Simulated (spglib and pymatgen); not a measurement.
# Li2Co12P7: one structure

A powder of Li2Co12P7 is hexagonal.

Simulated powder pattern, Mo Kα, λ = 0.71073 Å (kinematic, ideal powder, no thermal factors, no anomalous dispersion; the 18 strongest lines at most, above 1 %, up to 2θ = 45°):

```tsv
2θ (°)	I/Imax (%)
5.29	24
9.17	36
12.85	6.8
15.81	5.6
18.30	100
19.80	16
21.27	9.8
22.50	42
23.21	25
23.53	25
24.34	17
24.41	23
33.29	15
34.16	15
34.32	5.7
38.45	8.7
39.60	12
40.75	5.6
```

**Question.** Assign Miller indices and find the cell.

**Answer.** Centring P, a = b = 8.8929 Å, c = 3.4857 Å, α = β = 90.00°, γ = 120.00°. Lines: 5.29° (1 0 -1 0), 9.17° (1 1 -2 0), 12.85° (1 0 -1 1), 15.81° (2 0 -2 1), 18.30° (1 2 -3 1)+(2 1 -3 1), 19.80° (3 0 -3 1), 21.27° (4 0 -4 0), 22.50° (3 1 -4 1)+(1 3 -4 1), 23.21° (2 3 -5 0)+(3 2 -5 0), 23.53° (0002), 24.34° (4 0 -4 1), 24.41° (4 1 -5 0)+(1 4 -5 0), 33.29° (2 3 -5 2)+(3 2 -5 2), 34.16° (4 1 -5 2)+(1 4 -5 2), 34.32° (6 0 -6 1), 38.45° (1 2 -3 3)+(2 1 -3 3), 39.60° (3 5 -8 1)+(7 0 -7 1), 40.75° (3 1 -4 3)+(1 3 -4 3). The structure behind the pattern has space group P-6 (No. 174); the lines alone need not fix it.

Structure: Materials Project mp-1191829, relaxed with DFT. (spglib and pymatgen; tolerance 0.01 Å.)
